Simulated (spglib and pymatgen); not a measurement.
PrSnPt in P-62m

Space group P-62m (No. 189); a = 7.645 Å, b = 7.645 Å, c = 4.158 Å, α = 90.00°, β = 90.00°, γ = 120.00°

```csv
atom,site,symmetry,x,y,z
Pr,3f,m2m,0.0000,0.4104,0.0000
Sn,3g,m2m,0.2516,0.2516,0.5000
Pt,2d,-6..,0.3333,0.6667,0.5000
Pt,1a,-62m,0.0000,0.0000,0.0000
```

All Pt atoms are moved by 0.15 Å along [001], the rest is kept.

**Question.** Give the symmetry of the changed crystal and its independent sites.

**Answer.** Trigonal, point group 3m (order 6, from 12), Pearson symbol hP9. (No energy is implied.) Sites in one of the equivalent settings:

Space group P31m (No. 157); a = 7.6455 Å, b = 7.6455 Å, c = 4.1581 Å, α = 90.00°, β = 90.00°, γ = 120.00°

```tsv
atom	site	symmetry	x	y	z
Pr	3c	..m	0.0000	0.4104	0.0000
Sn	3c	..m	0.2516	0.2516	0.5000
Pt	2b	3..	0.3333	0.6667	0.5361
Pt	1a	3.m	0.0000	0.0000	0.0361
```

The structure is the DFT-relaxed one (GGA, GGA+U or r2SCAN) of Materials Project entry mp-20390. By spglib and pymatgen, symprec 0.01 Å.
